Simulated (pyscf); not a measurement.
H₂N–Ta(=O)(OH)–OH (SMILES [NH2][Ta](=[O])([OH])[OH]) + H₂O (SMILES O) → O=Ta(OH)(OH)–OH (SMILES [O]=[Ta]([OH])([OH])[OH]) + NH₃ (SMILES N) (four-centre exchange; singlet surface; N–Ta, H–O broken, O–Ta, H–N formed). Single points on ωB97X-D3(BJ)/def2-SVP structures (PySCF, gas phase). Energies in kcal/mol from the separated reactants.

```json
[
 {"level": "ωB97X-D3(BJ)/def2-TZVP", "barrier": "-3.5", "reaction energy": "-11.5"},
 {"level": "r²SCAN/def2-TZVP", "barrier": "…", "reaction energy": "-12.9"},
 {"level": "PBE0-D3(BJ)/def2-TZVP", "barrier": "-3.4", "reaction energy": "-11.5"},
 {"level": "M06-2X/def2-TZVP", "barrier": "…", "reaction energy": "…"},
 {"level": "ωB97M-D3(BJ)/def2-TZVP", "barrier": "-1.7", "reaction energy": "-12.1"},
 {"level": "HF/def2-TZVP", "barrier": "9.8", "reaction energy": "-13.3"}
]
```

**Question.** Some entries are withheld; supply them.

**Answer.** 
- r²SCAN/def2-TZVP, barrier: -4.5
- M06-2X/def2-TZVP, barrier: -3.7
- M06-2X/def2-TZVP, reaction energy: -11.0

On the reactant side the descent ends in an adduct with a O–Ta contact, 10.2 kcal/mol under the separated species and 6.7 kcal/mol under the saddle at ωB97X-D3(BJ)/def2-TZVP. On the product side the descent ends in an adduct with a N–Ta contact (not fully relaxed), 19.1 kcal/mol under the separated species and 27.1 kcal/mol under the saddle at ωB97X-D3(BJ)/def2-TZVP. At ωB97X-D3(BJ)/def2-TZVP, r²SCAN, PBE0-D3(BJ), M06-2X, ωB97M-D3(BJ) the saddle lies under the separated reactants, which points to a path from their complex (located at ωB97X-D3(BJ) alone). What is counted as formed (O–Ta) is already present as a longer contact in the reactant adduct; forming that adduct is a step of its own. What is counted as broken (N–Ta) persists as a longer contact in the product adduct; parting that adduct is a step of its own. This is the saddle that the search found; another between the same sides may lie lower. Elements past Kr carry the def2 core potentials, without spin-orbit coupling.
